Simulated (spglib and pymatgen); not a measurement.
# AlAu$_{2}$: a form to analyse

AlAu2: orthorhombic, a = 6.8454 Å, b = 3.2319 Å, c = 8.9306 Å, α = 90.00°, β = 90.00°, γ = 90.00°.

Task: Compute d for (-2 3 2) and (100) and their interplanar angle.

Result: d(-2 3 2) = 1.001 Å, d(100) = 6.845 Å, angle between normals 107.0°; both lie in the zone [0 2 -3].

Task: Give the spacings of the planes (231) and (-1 3 2) and the angle between them.

Result: d(231) = 1.021 Å, d(-1 3 2) = 1.035 Å, angle between normals 26.9°; both lie in the zone [3 -5 9].

Task: Give the spacings of the planes (0 3 -2) and (0 -1 3) and the angle between them.

Result: d(0 3 -2) = 1.047 Å, d(0 -1 3) = 2.190 Å, angle between normals 146.2°; both lie in the zone [100].

Structure: Materials Project mp-569558, relaxed with DFT. (spglib and pymatgen; tolerance 0.01 Å.)
